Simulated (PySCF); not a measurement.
Gas-phase reaction: 2 SiH₂ + C₄H₈ (isobutene) = 2 vinylsilane

Energies from PySCF (xtb for GFN2), thermal terms from the rigid-rotor harmonic-oscillator model, ideal gas at 1 bar. † marks an energy on the PBE0/def2-TZVP geometry and frequencies; other levels use their own. CCSD(T) freezes the core. 6-31G* has spherical d functions here. All species are closed-shell singlets. B3LYP is the form with VWN-RPA correlation. CCSD(T) isn't extrapolated to the basis-set limit. The harmonic model lacks anharmonicity and excited electronic states, which grow with temperature; levels with a mode under 35 cm⁻¹ are left out. Internal rotation in C₄H₈ (isobutene), vinylsilane is treated as a harmonic vibration of one conformer, which makes the entropy rough.

```json
[
 {"level": "B3LYP/6-31G*", "ΔE electronic, kJ": "-303", "ΔH°(298 K), kJ": "-302", "ΔS°(298 K), J/K": "-133", "ΔG°(1200 K), kJ": "-151"},
 {"level": "BLYP/def2-TZVP†", "ΔE electronic, kJ": "-316", "ΔH°(298 K), kJ": "-315", "ΔS°(298 K), J/K": "-132", "ΔG°(1200 K), kJ": "-165"},
 {"level": "CCSD(T)/def2-SVP†", "ΔE electronic, kJ": "-300", "ΔH°(298 K), kJ": "-299", "ΔS°(298 K), J/K": "-132", "ΔG°(1200 K), kJ": "-149"},
 {"level": "GFN2-xTB", "ΔE electronic, kJ": "-230", "ΔH°(298 K), kJ": "-236", "ΔS°(298 K), J/K": "-124", "ΔG°(1200 K), kJ": "-101"},
 {"level": "HF/6-31G*", "ΔE electronic, kJ": "-301", "ΔH°(298 K), kJ": "-300", "ΔS°(298 K), J/K": "-135", "ΔG°(1200 K), kJ": "-144"},
 {"level": "HF/def2-TZVP†", "ΔE electronic, kJ": "-330", "ΔH°(298 K), kJ": "-329", "ΔS°(298 K), J/K": "-132", "ΔG°(1200 K), kJ": "-179"},
 {"level": "M06-2X/def2-TZVP†", "ΔE electronic, kJ": "-326", "ΔH°(298 K), kJ": "-326", "ΔS°(298 K), J/K": "-132", "ΔG°(1200 K), kJ": "-176"},
 {"level": "PBE0/def2-SVP†", "ΔE electronic, kJ": "-322", "ΔH°(298 K), kJ": "-322", "ΔS°(298 K), J/K": "-132", "ΔG°(1200 K), kJ": "-172"},
 {"level": "PBE0/def2-TZVP", "ΔE electronic, kJ": "-336", "ΔH°(298 K), kJ": "-335", "ΔS°(298 K), J/K": "-132", "ΔG°(1200 K), kJ": "-185"},
 {"level": "r2SCAN/def2-TZVP†", "ΔE electronic, kJ": "-365", "ΔH°(298 K), kJ": "-364", "ΔS°(298 K), J/K": "-132", "ΔG°(1200 K), kJ": "-214"},
 {"level": "ωB97X-V/def2-TZVP†", "ΔE electronic, kJ": "-346", "ΔH°(298 K), kJ": "-346", "ΔS°(298 K), J/K": "-132", "ΔG°(1200 K), kJ": "-196"}
]
```
ΔH° is lowest at r2SCAN/def2-TZVP† and highest at GFN2-xTB. No reference value is set beside these.
